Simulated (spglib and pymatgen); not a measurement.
An unreduced description of a crystal follows.

```xyz
15
Lattice="-1.0607 6.6017 3.9450 -4.3245 3.5576 -7.1162 -3.2084 -1.6973 6.8626" Properties=species:S:1:pos:R:3 pbc="T T T"
Pr    -7.7955     7.0355     2.7852
Pr    -2.1881     2.3537     4.3646
Pr    -5.6017     3.9217     3.0277
Pr    -4.0468     0.5747     1.7558
Pr    -0.7569     1.9205     0.3656
Pr    -4.5364     3.6998     6.4645
Pr    -5.7153     8.9924    -0.3494
Pr    -4.4736     3.6621    -0.7003
Pr    -3.6763     6.7431     1.7021
Pt    -6.2461     5.9319     0.4218
Pt    -3.9427     6.7226    -1.4715
Pt    -5.2109     1.3618     4.5087
Pt    -3.0730     5.4124     4.3031
Pt    -2.7914     3.6845     1.7634
Pt    -2.8012    -0.5639     4.4753
```

Question: Reduce this cell to its standard setting and name the space group.

Answer: Trigonal, point group -3, Pearson symbol hR15; the primitive cell holds 15 atoms. Sites, in one of the equivalent choices of origin:

Space group R-3, hexagonal axes (No. 148); a = b = 9.055 Å, c = 17.217 Å, α = β = 90.00°, γ = 120.00°

```json
[
 {"atom": "Pr", "site": "3a", "symmetry": "-3.", "x": "0.0000", "y": "0.0000", "z": "0.0000"},
 {"atom": "Pr", "site": "6c", "symmetry": "3.", "x": "0.0000", "y": "0.0000", "z": "0.1990"},
 {"atom": "Pr", "site": "18f", "symmetry": "1", "x": "0.0869", "y": "0.4075", "z": "0.0749"},
 {"atom": "Pt", "site": "18f", "symmetry": "1", "x": "0.3511", "y": "0.0717", "z": "0.2372"}
]
```

Coordinates from mp-1104177 of the Materials Project (computed, not measured). Worked out with spglib and pymatgen to 0.01 Å.
